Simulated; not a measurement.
A run for the program: R-B3LYP/def2-TZVPPD on C2H6O (SMILES CCO) with ghost functions, monomers drawn apart or pushed together. Files ending in .json are basis or fitting sets from the Basis Set Exchange.

Input for the program:
```yaml
crystal:
  periodic: [false, false, false]
  atoms:
    - {symbol: C, position_ang: [0.63207442, -1.16488046, 3.99784073]}
    - {symbol: C, position_ang: [1.11614000, 0.20531405, 3.55819062]}
    - {symbol: O, position_ang: [0.06611454, 1.02560333, 3.04828250]}
    - {symbol: H, position_ang: [1.46972335, -1.77774531, 4.33857269]}
    - {symbol: H, position_ang: [0.13316844, -1.67954590, 3.17598919]}
    - {symbol: H, position_ang: [-0.07528780, -1.08110351, 4.82784262]}
    - {symbol: H, position_ang: [1.62815236, 0.71401481, 4.38420281]}
    - {symbol: H, position_ang: [1.83097217, 0.11409736, 2.73915881]}
    - {symbol: H, position_ang: [-0.64045788, 1.05969415, 3.70247956]}
basis:
  gaussian:
    orbitals: def2-TZVPPD.json
    ghost_atoms:
      - {symbol: P, position_ang: [-1.22944750, -0.43334522, -0.01104997]}
      - {symbol: H, position_ang: [-1.35323290, -0.60551934, -1.41685181]}
      - {symbol: H, position_ang: [-1.47898458, 0.95846039, -0.06293821]}
      - {symbol: H, position_ang: [0.17714170, -0.27840521, -0.06455980]}
hamiltonian:
  xc: {name: B3LYP}
scf: {lower_state_search: off}
```

The log:

```
Functional definition: B3LYP
[...]
these checks for a lower state are left out or cut short: stability, starts, cluster_reference, orbital_swaps, neighbouring_geometries, increment
integrals: 0.25 GiB planned
1353 factors; their error is unknown
mean field: 1.43 GiB planned
mean field evaluation 1: about -4212.4028 eV, gradient 6.4e1 eV
mean field evaluation 2: about -4203.0467 eV, gradient 9.3e1 eV
mean field evaluation 4: about -4220.8473 eV, gradient 5.4e0 eV
mean field evaluation 8: about -4220.9027 eV, gradient 6.3e-2 eV
mean field evaluation 16: about -4220.8826 eV, gradient 2.2e-5 eV
mean field -4220.88256537 eV, -155.1145732604 hartree, gradient 3.2e-6 eV, S^2 0.000000; 0 other end points of the search recorded, 0 dependent functions left out
reference -4220.88282976 eV, -155.1145829764 hartree; 13, 13 occupied and 302, 302 virtual orbitals, 1353 factors
Total energy: -4220.88282976 eV, -155.1145829764 hartree
Checks for a lower state left out: stability, starts, cluster_reference, orbital_swaps, neighbouring_geometries, increment
```

Self-consistency was reached.

Cost: very roughly 11 core-seconds.
